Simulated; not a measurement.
# GaN/BP: short-period superlattices, part 4 of 5

How do the layer thicknesses change the gap of GaN/BP? The crystals are GaN zinc blende(111) and BP zinc blende(111), on a common net of side 3.217 Å (+0.0 % and +0.0 % against typed lattice constants near PBE's). Layer spacings come from each crystal relaxed along the normal on that net, and the joins take bond lengths estimated from both crystals. The stacks are then relaxed. The first steps treat the bulk crystals alone. LDA has lattice constants of its own, so the true strain differs.

LDA DFT, plane waves, PAW files (the session's first sound run).

So far. Step 8 (Minibands and complex bands along the stacking, atomic …): At the listed wavevectors the last open channel is at -0.72 eV and the next at +1.08 eV on the grid, wider than the gap, since narrow bands can fall between grid energies. At +0.54 eV, the grid energy nearest the filling level (the middle of the gap on the SCF mesh), the slowest state at the listed wavevectors decays with κ = 0.127 Å⁻¹, its amplitude falling by e over 7.9 Å.

### 10. Band edges of the superlattice, atomic layers of each crystal 4×2, k-mesh 12×12×4

Another period, with its own band edges.

The input, input.yaml:

```yaml
crystal:
  lattice:
    - [3.217, 0.0, 0.0]
    - [-1.6085, 2.786003724, 0.0]
    - [0.0, 0.0, 7.6825326292]
  atoms:
    - { symbol: "N", position: [0.0, 0.0, 0.0009997512] }
    - { symbol: Ga, position: [0.3333333333, 0.6666666667, 0.0814158917] }
    - { symbol: "N", position: [0.3333333333, 0.6666666667, 0.3293297899] }
    - { symbol: Ga, position: [0.6666666667, 0.3333333333, 0.4107374356] }
    - { symbol: P, position: [0.6666666667, 0.3333333333, 0.7096580743] }
    - { symbol: B, position: [0.0, 0.0, 0.7995136313] }
kpoints:
  mp_grid: { grid: [12, 12, 4] }
  band_path: { path: [VBM, CBM], npoints: 24 }
scf:
  occupations: { method: fixed }
  max_iter: 120
hamiltonian:
  xc: lda
output:
  eigenvalues: true
  write_potential: true
  write_density: true
  volumetric_format: npy
```

Run with:

```console
dft run input.yaml --threads 4 --pin off --max-ram 10240MiB --backend cpu --events-out ev --progress --plain --runs-dir out
```

Numbers of over 12 decimals in the logs are rounded to 6 here.

What it wrote:

```text
[...]
Crystal: 6 atoms, lattice volume = 68.855 Å³
Basis set: ecut = 420 eV, 1369 PW (Γ)
Bands: 28, of which v1, the nominal top of the filled ones, is band 22 counted from 1 (21 counted from 0)
Symmetry: 6 space group operations
[...]
k-points: 69 of 576 (time reversal used)
[...]
SCF iter   1: F=—  HF=-9040.664454 eV  |F-HF|=—  |Δ(HF+E_count)|=         —  Δρ=1.06e-2  dr2=1.39e-1  ethr=1.77e-3  ⟨swp⟩=4.9  Hψ=7323  notcnv=0  defer=268
[...]
SCF iter   8: F=-9040.624429 eV  HF=-9040.624429 eV  |F-HF|=2.95e-8  |Δ(HF+E_count)|=   1.91e-7  Δρ=7.50e-6  dr2=3.15e-8  ethr=2.27e-10  ⟨swp⟩=9.7  Hψ=9080  notcnv=0
SCF 1 converged in 8 iterations: F = -9040.624429 eV  dr2 = 3.15e-8
[...]
SCF converged after 8 iterations
Free energy (F): -9040.624429 eV
[...]
Internal energy: -9040.624429 eV  (E = F + TS)
E sigma→0 (E₀):  -9040.624429 eV
Fermi energy:    10.273473 eV
[...]
--- Band table (eV; the first three rows and the last of 69) ---
  k-point 0: bands = [... 18 lower, 8.1409, 8.9421, 10.2735, 10.2735, 10.9813, 13.0229, 14.7592, 14.7592, ... 2 higher]
  k-point 1: bands = [... 18 lower, 8.1643, 8.1933, 10.2460, 10.2460, 11.5347, 12.8831, 14.7789, 14.7789, ... 2 higher]
  k-point 2: bands = [... 18 lower, 8.1875, 8.1875, 10.2183, 10.2183, 12.1388, 12.5775, 14.7980, 14.7980, ... 2 higher]
  k-point 68: bands = [... 18 lower, 5.2161, 5.4745, 6.3513, 7.3797, 14.4186, 14.5331, 15.3348, 15.8751, ... 2 higher]
```

Wall time 2.3 s (4 threads of AMD EPYC 9R45, shared host); peak memory 0.47 GiB.

This step gave:

| Item | Value |
| --- | --- |
| gap on the k-mesh | 0.7078 eV |
| gap on path | 0.7078 eV, by band count; negative where bands overlap |
| edge places on path | 0, 0 1/A along the path |

Levels at VBM (eV): -7.28, -6.61, -3.08, -3.08, -2.13, -2.13, -1.33, 0.00, 0.00, 0.71, 2.75, 4.49, 4.49, 4.68, 6.88.

The searched edges give 0.708 eV, as on the mesh.

For the gap on the k-mesh, step 7 gave 1.06 eV; this run, with 6 atoms and atomic layers of each crystal 4×2, gives 0.708 eV.

### 11. Minibands and complex bands along the stacking, atomic layers of each crystal 4×2, k-mesh 12×12×4

This step: LDA DFT, plane waves, PAW files; complex bands by layer matching along the plane's normal.

The whole cell is now the period, so open channels are minibands and Im kz is the decay through the stack.

input.yaml: that of step 10 with these lines changed.

```diff
@@ -14,3 +14,2 @@
   mp_grid: { grid: [12, 12, 4] }
-  band_path: { path: [VBM, CBM], npoints: 24 }
 scf:
@@ -22,4 +21,6 @@
   eigenvalues: true
-  write_potential: true
-  write_density: true
-  volumetric_format: npy
+  transmission:
+    leads: [[0, 0]]
+    kpoints: [[0.0, 0.0], [0.5, 0.0]]
+    e_range: [-1.5, 2.21]
+    de: 0.05
```

What it wrote:

```text
[...]
Crystal: 6 atoms, lattice volume = 68.855 Å³
Basis set: ecut = 420 eV, 1369 PW (Γ)
Bands: 28, of which v1, the nominal top of the filled ones, is band 22 counted from 1 (21 counted from 0)
Symmetry: 6 space group operations
[...]
k-points: 69 of 576 (time reversal used)
[...]
SCF iter   1: F=—  HF=-9040.664454 eV  |F-HF|=—  |Δ(HF+E_count)|=         —  Δρ=1.06e-2  dr2=1.39e-1  ethr=1.77e-3  ⟨swp⟩=4.9  Hψ=7323  notcnv=0  defer=268
[...]
SCF iter   8: F=-9040.624429 eV  HF=-9040.624429 eV  |F-HF|=2.95e-8  |Δ(HF+E_count)|=   1.91e-7  Δρ=7.50e-6  dr2=3.15e-8  ethr=2.27e-10  ⟨swp⟩=9.7  Hψ=9080  notcnv=0
SCF 1 converged in 8 iterations: F = -9040.624429 eV  dr2 = 3.15e-8
[...]
transmission: 10 of 20 steps passed
transmission: 20 of 20 steps passed
SCF converged after 8 iterations
Free energy (F): -9040.624429 eV
[...]
Internal energy: -9040.624429 eV  (E = F + TS)
E sigma→0 (E₀):  -9040.624429 eV
Fermi energy:    10.273473 eV
[...]
--- Band table (eV; the first three rows and the last of 69) ---
  k-point 0: bands = [... 18 lower, 8.1409, 8.9421, 10.2735, 10.2735, 10.9813, 13.0229, 14.7592, 14.7592, ... 2 higher]
  k-point 1: bands = [... 18 lower, 8.1643, 8.1933, 10.2460, 10.2460, 11.5347, 12.8831, 14.7789, 14.7789, ... 2 higher]
  k-point 2: bands = [... 18 lower, 8.1875, 8.1875, 10.2183, 10.2183, 12.1388, 12.5775, 14.7980, 14.7980, ... 2 higher]
  k-point 68: bands = [... 18 lower, 5.2161, 5.4745, 6.3513, 7.3797, 14.4186, 14.5331, 15.3348, 15.8751, ... 2 higher]
--- Transmission ---
  basis      : 85 plane waves across, 10 finite elements along
  points     : 2, as listed
[...]
crystal 0  : P1B1N2Ga2, at the sites [0, 0], period 7.6825 Å: whole cells are its period
[...]
channels       : 0.000000e0 a spin
[...]
slowest decay  : 0.1214 /Å at (0.0000, 0.0000)
```

Elapsed: 2.5 s, on 4 threads; peak memory 0.48 GiB; 8.4 s of CPU time.

Numbers from this step:

- decay constant at the filling level, zone centre: 0.1214 Å⁻¹
- decay constant at the filling level, slowest listed point: 0.1214 Å⁻¹

Lower lead, k parallel (0, 0); values up to 1.5 1/Å, a degenerate pair printed once or twice; energies at which all values exceed this have no row. Table of Im kz of the slowest decaying states by energy, zero at the highest filled level on the SCF mesh:

```
energy (eV)  decay 1 (Å⁻¹)  decay 2 (Å⁻¹)  decay 3 (Å⁻¹)  decay 4 (Å⁻¹)
      -1.50          0.486           1.38              -              -
      -1.35          0.500           1.37              -              -
      -1.20         0.0730          0.506           1.36              -
      -1.05          0.103          0.506           1.35              -
      -0.90          0.122          0.500           1.34              -
      -0.75          0.136          0.486           1.33              -
      -0.60          0.145          0.465           1.32              -
      -0.45          0.151          0.433           1.30              -
      -0.30          0.153          0.381           1.29              -
      -0.15          0.153          0.279           1.28              -
       0.00         0.0291          0.148           1.27              -
       0.15          0.140          0.335           1.26              -
       0.30          0.127          0.416           1.25              -
       0.40          0.115          0.450           1.24              -
       0.55         0.0865          0.489           1.23              -
       0.70           0.02          0.517           1.21           1.49
       0.85          0.540           1.20           1.47              -
       1.00          0.557           1.19           1.45              -
       1.15          0.571           1.18           1.43              -
       1.30          0.582           1.16           1.40              -
       1.45          0.591           1.15           1.37              -
       1.60          0.598           1.14           1.33              -
       1.75          0.603           1.12           1.29              -
       1.90         0.0342          0.607           1.11           1.24
       2.05         0.0654          0.609           1.09           1.18
       2.20         0.0597          0.609           1.08           1.12
```

Lower lead, k parallel (0.5, 0); values up to 1.5 1/Å, a degenerate pair printed once or twice; energies at which all values exceed this have no row. The Im kz of the slowest decaying states by energy, zero at the highest filled level on the SCF mesh:

```
energy (eV)  decay 1 (Å⁻¹)  decay 2 (Å⁻¹)  decay 3 (Å⁻¹)  decay 4 (Å⁻¹)
      -1.50          0.194          0.239          0.329           1.09
      -1.35          0.216          0.301          0.330           1.06
      -1.20          0.234          0.329          0.344           1.04
      -1.05          0.249          0.328          0.378           1.02
      -0.90          0.262          0.327          0.406          0.998
      -0.75          0.273          0.324          0.429          0.975
      -0.60          0.281          0.321          0.449          0.952
      -0.45          0.289          0.317          0.466          0.928
      -0.30          0.294          0.312          0.481          0.904
      -0.15          0.299          0.306          0.494          0.880
       0.00          0.299          0.302          0.505          0.854
       0.15          0.291          0.305          0.515          0.828
       0.30          0.281          0.306          0.524          0.801
       0.40          0.274          0.306          0.529          0.783
       0.55          0.261          0.305          0.536          0.754
       0.70          0.246          0.304          0.541          0.725
       0.85          0.229          0.301          0.546          0.694
       1.00          0.207          0.297          0.550          0.661
       1.15          0.178          0.292          0.554          0.627
       1.30          0.138          0.286          0.556          0.590
       1.45         0.0574          0.278          0.550          0.558
       1.60          0.268          0.506          0.559              -
       1.75          0.256          0.457          0.559              -
       1.90          0.240          0.402          0.559              -
       2.05          0.161          0.208          0.337          0.559
       2.20          0.209          0.257          0.557              -
```

At the listed wavevectors the last open channel is at -0.05 eV and the next at +0.75 eV on the grid. At +0.35 eV, the grid energy nearest the filling level (the middle of the gap on the SCF mesh), the slowest state at the listed wavevectors decays with κ = 0.121 Å⁻¹, its amplitude falling by e over 8.2 Å.

### 12. Relaxing the interfaces, stack GaN 2 / BP 4, atomic layers of each crystal 2×4

This step: LDA DFT, plane waves, PAW files.

System of this step: GaN (2) / BP (4). The cell holds 6 atoms: 1 N, 1 Ga, 2 P and 2 B. Cell: a = 3.217 Å, b = 3.217 Å, c = 7.720 Å, α = 90.0°, β = 90.0°, γ = 120.0°. Regions: 0: GaN, 2 atoms (1 N and 1 Ga); 1: BP, 4 atoms (2 P and 2 B). The structure's axis is c.

The stack is relaxed at a fixed cell, since the spacings at the joins were only estimated. The total length stays as laid.

The input, input.yaml:

```yaml
crystal:
  lattice:
    - [3.217, 0.0, 0.0]
    - [-1.6085, 2.786003724, 0.0]
    - [0.0, 0.0, 7.7196090614]
  atoms:
    - { symbol: "N", position: [0.0, 0.0, 0.0] }
    - { symbol: Ga, position: [0.3333333333, 0.6666666667, 0.0796682623] }
    - { symbol: P, position: [0.3333333333, 0.6666666667, 0.3788956991] }
    - { symbol: B, position: [0.6666666667, 0.3333333333, 0.4616980431] }
    - { symbol: P, position: [0.6666666667, 0.3333333333, 0.7138299957] }
    - { symbol: B, position: [0.0, 0.0, 0.7966323397] }
kpoints:
  mp_grid: { grid: [12, 12, 4] }
scf:
  occupations: { method: fixed }
  max_iter: 120
hamiltonian:
  xc: lda
output:
  eigenvalues: false
  forces: true
relax:
  f_tol: 0.02
  max_steps: 40
```

What it wrote:

```text
[...]
Crystal: 6 atoms, lattice volume = 69.188 Å³
Basis set: ecut = 420 eV, 1369 PW (Γ)
Bands: 23, of which v1, the nominal top of the filled ones, is band 17 counted from 1 (16 counted from 0)
Symmetry: 6 space group operations
[...]
k-points: 69 of 576 (time reversal used)
[...]
--- Relaxed structure (5 steps of the walk, 5 accepted, 0 SCFs on fresh bases) ---
  F+E_penalty+E_count = -5835.18213210 eV   max|allowed force component| = 1.750e-2 eV/Å
  atoms:
    - { symbol: N, position: [0, 0, -0.00080271] }
    - { symbol: Ga, position: [0.333333, 0.666667, 0.082048] }
    - { symbol: P, position: [0.333333, 0.666667, 0.380586] }
    - { symbol: B, position: [0.666667, 0.333333, 0.460105] }
    - { symbol: P, position: [0.666667, 0.333333, 0.709831] }
    - { symbol: B, position: [0, 0, 0.798957] }
[...]
[key lines of the parts left out:]
SCF converged after 2 iterations
Free energy (F): -5835.182132 eV
Fermi energy:    9.958173 eV
```

Elapsed: 2.7 s, on 4 threads; peak memory 0.47 GiB; 10 s of CPU time.

The steps of the relaxation:

```
step  energy less that of the first step (eV)  largest force component (eV/Å)
   1                                   0.0000                          0.9333
   2                                  -0.0241                          0.3665
   3                                  -0.0277                          0.0807
   4                                  -0.0280                          0.0175
   5                                  -0.0280                          0.0175
```

Forces are held to the 6 operations that the run works with; a distortion that breaks them can't arise in this run.

The atoms that moved most (Å):

```
atom     dx     dy      dz  length
  P5  0.000  0.000  -0.031   0.031
 Ga2  0.000  0.000   0.018   0.018
  B6  0.000  0.000   0.018   0.018
  P3  0.000  0.000   0.013   0.013
  B4  0.000  0.000  -0.012   0.012
  N1  0.000  0.000  -0.006   0.006
```

Final coordinates:

```xyz
6
Lattice="3.2170 0.0000 0.0000 -1.6085 2.7860 0.0000 0.0000 0.0000 7.7196" Properties=species:S:1:pos:R:3 pbc="T T T"
N     0.0000    0.0000   -0.0062
Ga    0.0000    1.8573    0.6334
P     0.0000    1.8573    2.9380
B     1.6085    0.9287    3.5518
P     1.6085    0.9287    5.4796
B     0.0000    0.0000    6.1676
```

The largest force component on a free atom ends at 0.018 eV/Å.

### 13. Band edges of the superlattice, atomic layers of each crystal 2×4, k-mesh 12×12×4

Another period, with its own band edges.

The input, input.yaml:

```yaml
crystal:
  lattice:
    - [3.217, 0.0, 0.0]
    - [-1.6085, 2.786003724, 0.0]
    - [0.0, 0.0, 7.7196090614]
  atoms:
    - { symbol: "N", position: [0.0, 0.0, -0.0008027096] }
    - { symbol: Ga, position: [0.3333333333, 0.6666666667, 0.0820480404] }
    - { symbol: P, position: [0.3333333333, 0.6666666667, 0.3805863085] }
    - { symbol: B, position: [0.6666666667, 0.3333333333, 0.4601048541] }
    - { symbol: P, position: [0.6666666667, 0.3333333333, 0.7098305954] }
    - { symbol: B, position: [0.0, 0.0, 0.798957251] }
kpoints:
  mp_grid: { grid: [12, 12, 4] }
  band_path: { path: [VBM, CBM], npoints: 24 }
scf:
  occupations: { method: fixed }
  max_iter: 120
hamiltonian:
  xc: lda
output:
  eigenvalues: true
  write_potential: true
  write_density: true
  volumetric_format: npy
```

What it wrote:

```text
[...]
Crystal: 6 atoms, lattice volume = 69.188 Å³
Basis set: ecut = 420 eV, 1369 PW (Γ)
Bands: 23, of which v1, the nominal top of the filled ones, is band 17 counted from 1 (16 counted from 0)
Symmetry: 6 space group operations
[...]
k-points: 69 of 576 (time reversal used)
[...]
--- Band table (eV; the first three rows and the last of 69) ---
  k-point 0: bands = [... 13 lower, 8.2786, 9.0257, 9.9581, 9.9581, 11.0514, 13.5318, 13.5847, 13.5847, ... 2 higher]
  k-point 1: bands = [... 13 lower, 8.3173, 8.3173, 9.8893, 9.8893, 11.5787, 13.5641, 13.6824, 13.6824, ... 2 higher]
  k-point 2: bands = [... 13 lower, 8.3584, 8.3584, 9.8193, 9.8193, 11.9901, 13.6431, 13.7843, 13.7843, ... 2 higher]
  k-point 68: bands = [... 13 lower, 4.9482, 5.0390, 6.1811, 6.2741, 13.2488, 14.2020, 14.6776, 16.0634, ... 2 higher]
[key lines of the parts left out:]
SCF converged after 8 iterations
Free energy (F): -5835.182132 eV
Fermi energy:    9.958141 eV
```

Run time: 2.4 s. Hardware: 4 threads; peak memory 0.45 GiB.

Levels at VBM (eV): -7.44, -6.89, -3.19, -3.19, -1.68, -1.68, -0.93, 0.00, 0.00, 1.09, 3.57, 3.63, 3.63, 4.59, 4.60.

The searched edges give 1.09 eV, as on the mesh.

Between step 7 and this run (6 atoms and atomic layers of each crystal 2×4) the value for the gap on the k-mesh moves from 1.06 eV to 1.09 eV.

### 14. Minibands and complex bands along the stacking, atomic layers of each crystal 2×4, k-mesh 12×12×4

This step: LDA DFT, plane waves, PAW files; complex bands by layer matching along the plane's normal.

The whole cell is now the period, so open channels are minibands and Im kz is the decay through the stack.

input.yaml: that of step 13 with these lines changed.

```diff
@@ -14,3 +14,2 @@
   mp_grid: { grid: [12, 12, 4] }
-  band_path: { path: [VBM, CBM], npoints: 24 }
 scf:
@@ -22,4 +21,6 @@
   eigenvalues: true
-  write_potential: true
-  write_density: true
-  volumetric_format: npy
+  transmission:
+    leads: [[0, 0]]
+    kpoints: [[0.0, 0.0], [0.5, 0.0]]
+    e_range: [-1.5, 2.59]
+    de: 0.06
```

What it wrote:

```text
[...]
Crystal: 6 atoms, lattice volume = 69.188 Å³
Basis set: ecut = 420 eV, 1369 PW (Γ)
Bands: 23, of which v1, the nominal top of the filled ones, is band 17 counted from 1 (16 counted from 0)
Symmetry: 6 space group operations
[...]
k-points: 69 of 576 (time reversal used)
[...]
k-point 68: bands = [... 13 lower, 4.9482, 5.0390, 6.1811, 6.2741, 13.2488, 14.2020, 14.6776, 16.0634, ... 2 higher]
--- Transmission ---
  basis      : 85 plane waves across, 11 finite elements along
  points     : 2, as listed
[...]
crystal 0  : P2B2N1Ga1, at the sites [0, 0], period 7.7196 Å: whole cells are its period
[...]
channels       : 0.000000e0 a spin
[...]
slowest decay  : 0.1339 /Å at (0.0000, 0.0000)
[key lines of the parts left out:]
SCF converged after 8 iterations
Free energy (F): -5835.182132 eV
Fermi energy:    9.958141 eV
```

Elapsed: 2.2 s, on 4 threads; peak memory 0.48 GiB; 7.5 s of CPU time.

At the listed wavevectors the last open channel is at -0.06 eV and the next at +1.14 eV on the grid. At +0.54 eV, the grid energy nearest the filling level (the middle of the gap on the SCF mesh), the slowest state at the listed wavevectors decays with κ = 0.134 Å⁻¹, its amplitude falling by e over 7.5 Å.

(Part 4 of 5 ends here.)

[Logs are printed without paths, hosts, clocks, repeated set-up lines and the standing remarks that a program may print on its own settings, such as how far it seeks lower states.]

[Hosts, paths, dates, database ids (printed as entryN), source tags and the programs' standing remarks are cut or masked in the printed files.]
